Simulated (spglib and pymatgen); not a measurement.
```cif
data_Co3Ru9Y6
_chemical_formula_sum 'Y6 Co3 Ru9'
_space_group_name_H-M_alt 'R-3m :H'
_space_group_IT_number 166
_space_group_name_Hall '-R 3 2"'
_cell_length_a 5.27709
_cell_length_b 5.27709
_cell_length_c 12.82225
_cell_angle_alpha 90.000
_cell_angle_beta 90.000
_cell_angle_gamma 120.000
loop_
_atom_site_label
_atom_site_type_symbol
_atom_site_symmetry_multiplicity
_atom_site_Wyckoff_symbol
_atom_site_fract_x
_atom_site_fract_y
_atom_site_fract_z
_atom_site_occupancy
Y1 Y 6 c 0.00000 0.00000 0.12442 1
Co1 Co 3 b 0.00000 0.00000 0.50000 1
Ru1 Ru 9 e 0.00000 0.50000 0.00000 1
```

Decompose the zone-centre vibrations into irreducible representations and say which are IR or Raman active.

Point group -3m, 6 atoms in the primitive cell, 18 modes. Γ = A1g + Eg + A1u + 4A2u + 5Eu. Acoustic: A2u + Eu. IR active: 3A2u + 4Eu. Raman active: A1g + Eg. Silent: A1u. (Labels as in phonopy's character tables, standard setting.)

Coordinates from mp-1216066 of the Materials Project (computed, not measured). Worked out with spglib and pymatgen to 0.01 Å.
